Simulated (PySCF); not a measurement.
**Computed properties of AlF, SMILES [F][Al]**

AlF, SMILES [Al][F] (connectivity only; charge and spin as stated), neutral, multiplicity 1. Coordinates come from a PBE0-D3(BJ)/def2-TZVPD optimisation. One conformer was computed; it need not be the lowest. All values are computed for the isolated molecule unless a solvent is named; none is compared with measurement here.

**Structure.** The optimised structure has C∞v symmetry. All 1 harmonic modes at PBE0-D3(BJ)/def2-TZVPD (PySCF) are real, so it is a minimum.

**Vibrations.** The strongest infrared lines (harmonic, unscaled, degenerate partners summed) lie at 781 cm⁻¹ (115 km/mol, F 59 %, Al 41 %). The softest mode is at 781 cm⁻¹ and the zero-point energy is 1.1 kcal/mol.

**Electronic structure.** HF/def2-TZVPD (PySCF) places the frontier levels at -9.20 and 1.15 eV, a gap of 10.35 eV, and gives a dipole moment of 1.40 D and a mean polarisability of 40.2 bohr³. PBE/def2-TZVPD (PySCF) at the same geometry gives -6.23 and -2.09 eV, so its gap is 6.21 eV narrower. An orbital gap is neither the optical nor the fundamental gap.

**Excitations.** TDA-B3LYP/def2-TZVPD (PySCF) has S1 at 5.70 eV (217 nm, f = 1.098, bright); the most intense of the 10 singlets computed lies at 5.70 eV (f = 1.10). Strengths of degenerate partners are summed. T1 (TDA) is at 3.30 eV, 2.40 eV under S1. TDA-PBE/def2-TZVPD (PySCF) puts S1 at 5.58 eV. No vertical singlet excitation falls in the visible range (under 3.1 eV).

**NMR.** GIAO shifts at PBE0/pcSseg-2 (PySCF) (non-relativistic, atoms alike by connectivity averaged): ¹⁹F at -5.6 ppm against CFCl3.
